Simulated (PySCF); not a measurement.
Al2(mu-NH2)2(OH)4, H8Al2N2O4, singlet, GFN2-xTB optimised geometry.

```
16

Al     0.63     1.22     0.00
Al    -0.63    -1.21     0.00
N      0.00     0.00     1.40
H     -0.72     0.38     2.01
H      0.73    -0.37     2.00
O      2.27     1.22     0.00
H      3.22     1.18     0.00
O     -0.33     2.56     0.00
H     -0.90     3.30     0.00
N      0.00     0.00    -1.40
H     -0.72     0.38    -2.01
H      0.73    -0.37    -2.00
O      0.32    -2.55     0.00
H      0.89    -3.30     0.00
O     -2.28    -1.20     0.00
H     -3.22    -1.16     0.00
```

Density from PBE0/def2-TZVP (PySCF 2.14.0) at that geometry.

Minimum of the electron density along straight lines between bonded atoms, close to the bond critical point (lines longer than 1.1 times the sum of covalent radii, or with two minima, are not listed):

```csv
bond,length / Å,ρ at the minimum / e bohr⁻³,∇²ρ there / e bohr⁻⁵,position (fraction from the first atom)
Al1–N3,1.955,0.069,0.32,0.41
Al2–N3,1.955,0.069,0.32,0.41
N3–H4,1.014,0.333,-1.62,0.74
N3–H5,1.014,0.333,-1.62,0.74
Al1–O6,1.647,0.113,0.96,0.44
O6–H7,0.942,0.369,-2.63,0.82
Al1–O8,1.647,0.113,0.96,0.44
O8–H9,0.942,0.369,-2.63,0.82
Al1–N10,1.955,0.069,0.32,0.41
Al2–N10,1.955,0.069,0.32,0.41
N10–H11,1.014,0.333,-1.62,0.74
N10–H12,1.014,0.333,-1.62,0.74
Al2–O13,1.647,0.113,0.96,0.44
O13–H14,0.942,0.369,-2.63,0.82
Al2–O15,1.647,0.113,0.96,0.44
O15–H16,0.942,0.369,-2.63,0.82
```
